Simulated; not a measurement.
A geometry relaxed with B3LYP-D3(BJ)/def2-TZVP, charge 0, multiplicity 1:

```xyz
7

N     -1.1491    -0.0707    -0.0392
H     -1.2938    -0.6389    -0.8626
O      2.2124    -0.7747     0.0900
H      0.2005     1.6524    -0.0191
C      0.1332     0.5724    -0.0044
H     -1.3513    -0.6132     0.7894
C      1.2481    -0.1273     0.0459
```

Task: Write the SMILES of this molecule.

Result: `NC=C=O`
